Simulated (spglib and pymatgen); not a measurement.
## VPO5 in P4/n

Space group P4/n, origin choice 1 (No. 85); a = 6.025 Å, b = 6.025 Å, c = 4.311 Å, α = 90.00°, β = 90.00°, γ = 90.00°

```json
[
 {"atom": "V", "site": "2c", "symmetry": "4..", "x": "0.0000", "y": "0.5000", "z": "0.2078"},
 {"atom": "P", "site": "2b", "symmetry": "-4..", "x": "0.5000", "y": "0.5000", "z": "0.5000"},
 {"atom": "O", "site": "8g", "symmetry": "1", "x": "0.0496", "y": "0.1996", "z": "0.2937"},
 {"atom": "O", "site": "2c", "symmetry": "4..", "x": "0.5000", "y": "0.0000", "z": "0.1626"}
]
```

**Question.** List all atoms of the conventional cell.

**Answer.** 14 atoms, in fractional coordinates:

```json
[
 {"atom": "V", "x": "0.0000", "y": "0.5000", "z": "0.2078"},
 {"atom": "V", "x": "0.5000", "y": "0.0000", "z": "0.7922"},
 {"atom": "P", "x": "0.0000", "y": "0.0000", "z": "0.5000"},
 {"atom": "P", "x": "0.5000", "y": "0.5000", "z": "0.5000"},
 {"atom": "O", "x": "0.0496", "y": "0.1996", "z": "0.2937"},
 {"atom": "O", "x": "0.1996", "y": "0.9504", "z": "0.7063"},
 {"atom": "O", "x": "0.3004", "y": "0.5496", "z": "0.2937"},
 {"atom": "O", "x": "0.4504", "y": "0.3004", "z": "0.7063"},
 {"atom": "O", "x": "0.5496", "y": "0.6996", "z": "0.7063"},
 {"atom": "O", "x": "0.6996", "y": "0.4504", "z": "0.2937"},
 {"atom": "O", "x": "0.8004", "y": "0.0496", "z": "0.7063"},
 {"atom": "O", "x": "0.9504", "y": "0.8004", "z": "0.2937"},
 {"atom": "O", "x": "0.0000", "y": "0.5000", "z": "0.8374"},
 {"atom": "O", "x": "0.5000", "y": "0.0000", "z": "0.1626"}
]
```

Coordinates from mp-763482 of the Materials Project (computed, not measured). (spglib and pymatgen; tolerance 0.01 Å.)
